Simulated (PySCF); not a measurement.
Gas-phase reaction: 3 C2H2 (acetylene) + 2 H = 2 C3H4 (allene)

Computed with PySCF and rigid-rotor harmonic-oscillator thermochemistry at 1 bar. The comparison is the NASA 1993 polynomial table, which mixes measured and estimated data. † marks an energy on the PBE0/def2-TZVP geometry and frequencies. MP2 and CCSD(T) freeze the core. Open shells (unrestricted): H (multiplicity 2); the rest are closed-shell singlets. MP2 isn't extrapolated to the basis-set limit; its ΔH°(298 K) is -691.5 kJ in def2-SVP and -699.1 kJ in def2-TZVPP. CCSD(T) isn't extrapolated to the basis-set limit; its ΔH°(298 K) is -738.4 kJ in def2-SVP and -740.4 kJ in def2-TZVPP. The harmonic model lacks anharmonicity and excited electronic states, which grow with temperature; levels with a mode under 35 cm⁻¹ are left out.

log10 K (1 bar standard state):

```csv
T (K),table,BLYP/def2-TZVP†,CCSD(T)/def2-SVP†,HF/def2-TZVP†,MP2/def2-TZVPP†
600,45.8,47.2,45.7,36.1,42.3
1200,12.8,13.5,12.8,8.0,11.1
1600,4.5,5.1,4.5,0.9,3.2
1800,1.8,2.2,1.8,-1.4,0.6
2500,-4.4,-4.1,-4.4,-6.7,-5.2
```
Ten kJ in ΔG° is worth 0.87 decades in K at 600 K and 0.21 at 2500 K.
